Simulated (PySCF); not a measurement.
Gas-phase reaction: 4 GaH(CH₃)₂ + C₄H₂ + 3 H₂ = 4 Ga(CH₃)₃

Computed with PySCF and rigid-rotor harmonic-oscillator thermochemistry at 1 bar. † marks an energy on the PBE0/def2-TZVP geometry and frequencies; other levels use their own. MP2 and CCSD(T) freeze the core. 6-31G* has spherical d functions here. All species are closed-shell singlets. B3LYP is the form with VWN-RPA correlation. Ga: all electrons, no relativistic terms. Methyl groups turn as free rotors in GaH(CH₃)₂, Ga(CH₃)₃. GaH(CH₃)₂: computed as isolated molecules; such fragments, hydroxides, amides, oligomers or adducts are transient or little studied in the gas. MP2 isn't extrapolated to the basis-set limit; its ΔH°(298 K) is -664.8 kJ in def2-SVP and -687.6 kJ in def2-TZVPP. CCSD(T) isn't extrapolated to the basis-set limit. The harmonic model lacks anharmonicity and excited electronic states, which grow with temperature; levels with a mode under 35 cm⁻¹ are left out.

```
level               ΔE electronic, kJ  ΔH°(298 K), kJ  ΔS°(298 K), J/K  ΔG°(800 K), kJ
------------------  -----------------  --------------  ---------------  --------------
B3LYP/6-31G*                     -762            -657             -490            -249
CCSD(T)/def2-SVP†                -760            -657             -492            -249
HF/6-31G*                        -767            -657             -489            -251
MP2/def2-SVP†                    -767            -665             -492            -257
MP2/def2-TZVPP†                  -790            -688             -492            -279
PBE/def2-SVP                     -784            -684             -492            -277
PBE0/def2-SVP†                   -845            -742             -492            -334
PBE0/def2-TZVP                   -820            -717             -492            -309
r2SCAN/def2-TZVP†                -788            -685             -492            -277
ωB97M-V/def2-TZVP†               -792            -689             -492            -281
```
ΔH° is lowest at PBE0/def2-SVP† and highest at B3LYP/6-31G*. No reference value is set beside these.
